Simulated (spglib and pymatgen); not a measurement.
Space group Pnma (No. 62); a = 7.633 Å, b = 4.534 Å, c = 8.461 Å, α = β = γ = 90.00°

| atom | site | symmetry | x | y | z |
|---|---|---|---|---|---|
| Eu | 4c | .m. | 0.0179 | 0.7500 | 0.3173 |
| Mg | 4c | .m. | 0.3560 | 0.2500 | 0.4360 |
| Ge | 4c | .m. | 0.2244 | 0.2500 | 0.1111 |

Q: Generate every atomic position in the conventional cell.

A: 12 atoms, in fractional coordinates:

```
atom       x       y       z
----  ------  ------  ------
Eu    0.0179  0.7500  0.3173
Eu    0.4821  0.2500  0.8173
Eu    0.5179  0.7500  0.1827
Eu    0.9821  0.2500  0.6827
Mg    0.1440  0.7500  0.9360
Mg    0.3560  0.2500  0.4360
Mg    0.6440  0.7500  0.5640
Mg    0.8560  0.2500  0.0640
Ge    0.2244  0.2500  0.1111
Ge    0.2756  0.7500  0.6111
Ge    0.7244  0.2500  0.3889
Ge    0.7756  0.7500  0.8889
```

Coordinates from mp-867152 of the Materials Project (computed, not measured). (spglib and pymatgen; tolerance 0.01 Å.)
